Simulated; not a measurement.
DFT, PBE, plane waves, the program's default PAW files: fcc Al, atoms displaced (Al108), 108 atoms. Basis and mesh were picked for this test and aren't claimed converged.

```
Quantity                                                   Result
-----------------------------  ----------------------------------
cell                           12.15, 12.15, 12.15 Å; 90, 90, 90°
distance to the nearest atom                       2.72 to 2.83 Å
task                                                 single point
k mesh                                                      2×2×2
hamiltonian.xc                                                pbe
kind of files                                                 paw
scf.occupations.method                                fermi_dirac
scf.occupations.width                                      0.1 eV
output.forces                                                true
accuracy                                         medium (default)
basis.precision                                    auto (default)
basis.xc_grid                                         2 (default)
scf.eigensolver.kind                               auto (default)
scf.mixing.algorithm                               auto (default)
scf.mixing.preconditioner                          auto (default)
scf.convergence.dr2_threshold                     1e-06 (default)
scf.lower_state_search                            light (default)
k-points after symmetry                                         8
bands at the start                                            270
electrons                                                     324
plane waves at Γ                                            35033
cutoff (eV)                                                   420
FFT grid                                                 90×90×90
symmetry operations                                             1
```

It runs on a single node (Arm Neoverse V2, 96 cores on 1 socket, no SMT, 1 L3 cache group; 94 cores' worth of CPU time may be used).

Each set of copies ran two to five times on the otherwise empty node; times are medians from launch to the last exit. Processes are pinned to neighbouring cores unless said otherwise. The build: release build for Arm (Neoverse V2), one process with threads; another build can shift the numbers. Scratch files lie in a memory file system.

Ways to fill 88 cores (the node offers 329 GiB):
- 4 copies of 22 threads, --max-ram 61440MiB
- 88 threads, --max-ram 200GiB
- 2 copies of 44 threads, --max-ram 122880MiB

Which packing maximises jobs per hour, and what does it cost in the time of one job?

4 copies of 22 threads, --max-ram 61440MiB: 870 jobs an hour. At the low end 88 threads, --max-ram 200GiB gives 650. The best is the narrowest job tried, and narrower ones have no timing here. One job is done soonest with 88 threads, --max-ram 200GiB (5.6 s against 17 s).

```csv
way,time till all copies end,jobs an hour,"memory in all, scratch files included"
"4 copies of 22 threads, --max-ram 61440MiB",17 s,870,72 GiB
"2 copies of 44 threads, --max-ram 122880MiB",9.1 s,790,36 GiB
"88 threads, --max-ram 200GiB",5.6 s,650,19 GiB
```

Keys are those of the program.
